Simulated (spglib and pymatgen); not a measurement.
Space group P4₂/mnm (No. 136); a = b = 7.011 Å, c = 3.580 Å, α = β = γ = 90.00°

```
atom  site  symmetry       x       y       z
----  ----  --------  ------  ------  ------
Lu      2b      m.mm  0.0000  0.0000  0.5000
Ni      8i       m..  0.0849  0.3357  0.0000
P       4g      m.2m  0.2806  0.2806  0.5000
```

Do the factor-group analysis of the Γ-point phonons.

Point group 4/mmm, 14 atoms in the primitive cell, 42 modes. Γ = 3A1g + 3A2g + 3B1g + 3B2g + 3Eg + A1u + 3A2u + 3B1u + B2u + 8Eu. Acoustic: A2u + Eu. IR active: 2A2u + 7Eu. Raman active: 3A1g + 3B1g + 3B2g + 3Eg. Silent: 3A2g + A1u + 3B1u + B2u. (Labels as in phonopy's character tables, standard setting.)

The structure is the DFT-relaxed one (GGA, GGA+U or r2SCAN) of Materials Project entry mp-1104272. Worked out with spglib and pymatgen to 0.01 Å.
